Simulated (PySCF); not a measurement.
Gas-phase reaction: CF₄ + C₅H₈ (cyclic) → 2 CH₂CF₂ + 2 CH₂

Energies from PySCF (xtb for GFN2), thermal terms from the rigid-rotor harmonic-oscillator model, ideal gas at 1 bar. † marks an energy on the PBE0/def2-TZVP geometry and frequencies; other levels use their own. Open shells (unrestricted): CH₂ (multiplicity 3); the rest are closed-shell singlets. GFN2 has no spin-polarisation term.

ωB97X-V/def2-TZVP† gives ΔH°(298 K) = 1004 kJ.

### Question
What do BLYP/def2-TZVP†, LDA/def2-TZVP†, GFN2-xTB give?

### Answer
BLYP/def2-TZVP†: 880 kJ; LDA/def2-TZVP†: 1128 kJ; GFN2-xTB: 1259 kJ. For scale, ΔH°(298 K) is 1004 kJ at this level, 980 kJ at ωB97M-V/def2-TZVP†, and runs from 691 to 1259 kJ over the 18 levels computed.
